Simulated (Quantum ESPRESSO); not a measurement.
Output of a Quantum ESPRESSO run (abridged):

```
     G-vector sticks info
     --------------------
     sticks:   dense  smooth     PW     G-vecs:    dense   smooth      PW
     Sum        1741     869    261                54435    19309    3119

     bravais-lattice index     =            1
     lattice parameter (alat)  =       7.3846  a.u.
     unit-cell volume          =     402.6956 (a.u.)^3
     number of atoms/cell      =            4
     number of atomic types    =            2
     number of electrons       =        64.00
     number of Kohn-Sham states=           38
     kinetic-energy cutoff     =      50.0000  Ry
     charge density cutoff     =     400.0000  Ry
     scf convergence threshold =      1.0E-09
     mixing beta               =       0.4000
     number of iterations used =            8  plain     mixing
     Exchange-correlation=  SLA  PW   PBX  PBC
                           (   1   4   3   4   0   0   0)

     crystal axes: (cart. coord. in units of alat)
               a(1) = (   1.000000   0.000000   0.000000 )
               a(2) = (   0.000000   1.000000   0.000000 )
               a(3) = (   0.000000   0.000000   1.000000 )

     reciprocal axes: (cart. coord. in units 2 pi/alat)
               b(1) = (  1.000000  0.000000  0.000000 )
               b(2) = (  0.000000  1.000000  0.000000 )
               b(3) = (  0.000000  0.000000  1.000000 )

     ./fe_pbe_v1.5.uspp.F.UPF
     Pseudo is Ultrasoft + core correction, Zval = 16.0
     Using radial grid of  861 points,  6 beta functions with:
     Q(r) pseudized with  8 coefficients,  rinner =    1.000   1.000   1.000
                                                       1.000   1.000

     ./pd_pbe_v1.4.uspp.F.UPF
     Pseudo is Ultrasoft + core correction, Zval = 16.0
     Using radial grid of  887 points,  6 beta functions with:
     Q(r) pseudized with  8 coefficients,  rinner =    1.130   1.130   1.130
                                                       1.130   1.130

     atomic species   valence    mass     pseudopotential
     Fe               16.00    55.84500     Fe( 1.00)
     Pd               16.00   106.42000     Pd( 1.00)

     Starting magnetic structure
     atomic species   magnetization
     Fe              0.188
     Pd              0.000

     48 Sym. Ops., with inversion, found

   Cartesian axes

     site n.     atom                  positions (alat units)
         1        Fe     tau(   1) = (   0.0000000   0.0000000   0.0000000  )
         2        Pd     tau(   2) = (   0.0000000   0.5000000   0.5000000  )
         3        Pd     tau(   3) = (   0.5000000   0.0000000   0.5000000  )
         4        Pd     tau(   4) = (   0.5000000   0.5000000   0.0000000  )

     number of k points=    35  Marzari-Vanderbilt smearing, width (Ry)=  0.0200
                       cart. coord. in units 2pi/alat
        k(    1) = (   0.0000000   0.0000000   0.0000000), wk =   0.0013717
        k(    2) = (   0.0000000   0.0000000   0.1111111), wk =   0.0082305
        k(    3) = (   0.0000000   0.0000000   0.2222222), wk =   0.0082305
   [... 32 lines left out ...]

     Dense  grid:    54435 G-vectors     FFT dimensions: (  48,  48,  48)

     Smooth grid:    19309 G-vectors     FFT dimensions: (  36,  36,  36)

     Initial potential from superposition of free atoms

     starting charge      61.5000, renormalised to      64.0000

     negative rho (up, down):  1.158E-01 1.159E-01

     Self-consistent Calculation

     iteration #  1     ecut=    50.00 Ry     beta= 0.40
     Davidson diagonalization with overlap
     ethr =  1.00E-02,  avg # of iterations =  2.0

     negative rho (up, down):  1.128E-01 1.125E-01

     total energy              =    -837.61073547 Ry
     estimated scf accuracy    <      20.30815983 Ry

     total magnetization       =     0.72 Bohr mag/cell
     absolute magnetization    =     0.75 Bohr mag/cell

     iteration #  2     ecut=    50.00 Ry     beta= 0.40
     Davidson diagonalization with overlap
     ethr =  1.00E-02,  avg # of iterations =  4.3

     negative rho (up, down):  1.151E-01 1.150E-01

     total energy              =    -845.24615473 Ry
     estimated scf accuracy    <      45.35290071 Ry

     total magnetization       =     0.05 Bohr mag/cell
     absolute magnetization    =     0.09 Bohr mag/cell

     iteration #  3     ecut=    50.00 Ry     beta= 0.40
     Davidson diagonalization with overlap
     ethr =  1.00E-02,  avg # of iterations =  4.6

     negative rho (up, down):  1.160E-01 1.152E-01

     total energy              =    -845.04612915 Ry
     estimated scf accuracy    <       5.61727338 Ry

     total magnetization       =     3.75 Bohr mag/cell
     absolute magnetization    =     3.76 Bohr mag/cell

   [... 17 blocks of this kind left out ...]

     iteration # 21     ecut=    50.00 Ry     beta= 0.40
     Davidson diagonalization with overlap
     ethr =  4.39E-10,  avg # of iterations =  1.5

     negative rho (up, down):  1.171E-01 1.149E-01

     total energy              =    -846.49092401 Ry
     estimated scf accuracy    <       0.00000008 Ry

     total magnetization       =     4.40 Bohr mag/cell
     absolute magnetization    =     4.70 Bohr mag/cell

     iteration # 22     ecut=    50.00 Ry     beta= 0.40
     Davidson diagonalization with overlap
     ethr =  1.30E-10,  avg # of iterations =  1.3

     negative rho (up, down):  1.171E-01 1.149E-01

     Magnetic moment per site  (integrated on atomic sphere of radius R)
     atom   1 (R=0.292)  charge= 14.6599  magn=  3.3887
     atom   2 (R=0.292)  charge= 14.4984  magn=  0.3699
     atom   3 (R=0.292)  charge= 14.4984  magn=  0.3699
     atom   4 (R=0.292)  charge= 14.4984  magn=  0.3699

     End of self-consistent calculation

 ------ SPIN UP ------------

          k = 0.0000 0.0000 0.0000 (  2469 PWs)   bands (ev):

   -72.3702 -38.3777 -38.3777 -38.3777 -32.8291 -32.8291 -32.8291 -32.6900
   -32.6900 -32.6900 -32.5602 -32.5602 -32.5602   9.9158  11.8941  12.0048
    12.0048  12.2793  12.2793  12.2793  14.1488  14.1488  14.1488  15.1628
    15.1628  16.3260  16.3260  16.3260  16.5812  16.5812  17.0556  17.4159
    17.4159  17.4159  20.0367  20.0367  20.0367  26.6313

          k = 0.0000 0.0000 0.1111 (  2429 PWs)   bands (ev):

   -72.3702 -38.3777 -38.3776 -38.3776 -32.8247 -32.8247 -32.8220 -32.6912
   -32.6912 -32.6903 -32.5683 -32.5636 -32.5636  10.0592  11.9796  12.0636
    12.0887  12.3299  12.3521  12.3521  14.0869  14.2007  14.2007  15.0981
    15.1822  16.1130  16.1130  16.3191  16.4719  16.5605  16.9688  17.1193
    17.1193  17.4161  19.3554  20.5442  20.5442  26.6263

   [... 33 blocks of this kind left out ...]

 ------ SPIN DOWN ----------

          k = 0.0000 0.0000 0.0000 (  2469 PWs)   bands (ev):

   -68.3167 -34.4326 -34.4326 -34.4326 -32.4832 -32.4832 -32.4832 -32.3429
   -32.3429 -32.3429 -32.2122 -32.2122 -32.2122  10.0381  12.0598  12.7216
    12.7216  12.8348  12.8348  12.8348  15.1862  15.1862  15.1862  16.5551
    16.5551  17.3548  17.7738  17.7738  17.7738  18.3791  18.3791  18.5478
    18.5478  18.5478  20.1622  20.1622  20.1622  27.4062

          k = 0.0000 0.0000 0.1111 (  2429 PWs)   bands (ev):

   -68.3167 -34.4324 -34.4324 -34.4323 -32.4789 -32.4789 -32.4763 -32.3441
   -32.3441 -32.3432 -32.2206 -32.2157 -32.2157  10.1825  12.1463  12.7581
    12.8261  12.8837  12.9078  12.9078  15.1167  15.2165  15.2165  16.4601
    16.5720  17.2625  17.3938  17.3938  17.7741  18.3003  18.3084  18.3084
    18.3349  18.5469  19.5312  20.7920  20.7920  27.2985

   [... 33 blocks of this kind left out ...]

     the Fermi energy is    17.4815 ev

!    total energy              =    -846.49092401 Ry
     estimated scf accuracy    <          7.6E-10 Ry
     smearing contrib. (-TS)   =       0.00092308 Ry
     internal energy E=F+TS    =    -846.49184709 Ry

     The total energy is F=E-TS. E is the sum of the following terms:
     one-electron contribution =    -270.09590321 Ry
     hartree contribution      =     182.64270274 Ry
     xc contribution           =    -123.26782338 Ry
     ewald contribution        =    -635.77082324 Ry

     total magnetization       =     4.40 Bohr mag/cell
     absolute magnetization    =     4.70 Bohr mag/cell

     convergence has been achieved in  22 iterations

     negative rho (up, down):  1.171E-01 1.149E-01

     Forces acting on atoms (cartesian axes, Ry/au):

     atom    1 type  1   force =     0.00000000    0.00000000    0.00000000
   [... zero for the other atoms too ...]

     Total force =     0.000000     Total SCF correction =     0.000000

     negative rho (up, down):  1.171E-01 1.149E-01
          total   stress  (Ry/bohr**3)                   (kbar)     P=      -21.38
  -0.00014536   0.00000000   0.00000000          -21.38        0.00        0.00
   0.00000000  -0.00014536   0.00000000            0.00      -21.38        0.00
   0.00000000   0.00000000  -0.00014536            0.00        0.00      -21.38

   JOB DONE.
```

Q: What input produced this log?

A: Other spellings and defaults could give the same log, and not every line can be read from it. The input that was run (DFT, PBE, plane waves, GBRV 1.5 ultrasoft (PBE) pseudopotentials):

```fortran
&CONTROL
    calculation = 'scf'
    prefix = 'run'
    outdir = './tmp/'
    pseudo_dir = './'
    tprnfor = .true.
    tstress = .true.
/
&SYSTEM
    ibrav = 1
    celldm(1) = 7.38457726
    nat = 4
    ntyp = 2
    ecutwfc = 50
    ecutrho = 400
    occupations = 'smearing'
    smearing = 'marzari-vanderbilt'
    degauss = 0.019992
    nspin = 2
    starting_magnetization(1) = 0.188
/
&ELECTRONS
    conv_thr = 1.0d-9
    mixing_beta = 0.4
/
ATOMIC_SPECIES
Fe    55.8450  fe_pbe_v1.5.uspp.F.UPF
Pd   106.4200  pd_pbe_v1.4.uspp.F.UPF
ATOMIC_POSITIONS {crystal}
Fe    0.00000000    0.00000000    0.00000000
Pd    0.00000000    0.50000000    0.50000000
Pd    0.50000000    0.00000000    0.50000000
Pd    0.50000000    0.50000000    0.00000000
K_POINTS {automatic}
9 9 9  0 0 0
```

The starting cell has typed, rounded lattice constants, without a prior relaxation at this level. Its lattice was rescaled by a random factor within 2.5 % of one. The magnetic order is the one reached from the typed start; others were not searched systematically.
